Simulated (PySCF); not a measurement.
Gas-phase reaction: 2 SbF₃ + 6 Cl = 2 SbCl₃ + 3 F₂

Energies from PySCF (xtb for GFN2), thermal terms from the rigid-rotor harmonic-oscillator model, ideal gas at 1 bar. † marks an energy on the PBE0/def2-TZVP geometry and frequencies; other levels use their own. Open shells (unrestricted): Cl (multiplicity 2); the rest are closed-shell singlets. GFN2 has no spin-polarisation term. Spin-orbit splitting is ignored; it lowers the true energy and changes the entropy of Cl. Sb: scalar-relativistic def2 core potential, no spin-orbit coupling.

GFN2-xTB gives ΔH°(298 K) = -50 kJ.

Q: What do BLYP/def2-TZVP†, LDA/def2-TZVP†, PBE0/def2-QZVP† give?

A: BLYP/def2-TZVP†: 272 kJ; LDA/def2-TZVP†: -36 kJ; PBE0/def2-QZVP†: 273 kJ. For scale, ΔH°(298 K) is -50 kJ at this level, 262 kJ at ωB97M-V/def2-TZVP†, and runs from -50 to 870 kJ over the 18 levels computed († marks an energy on the PBE0/def2-TZVP geometry).
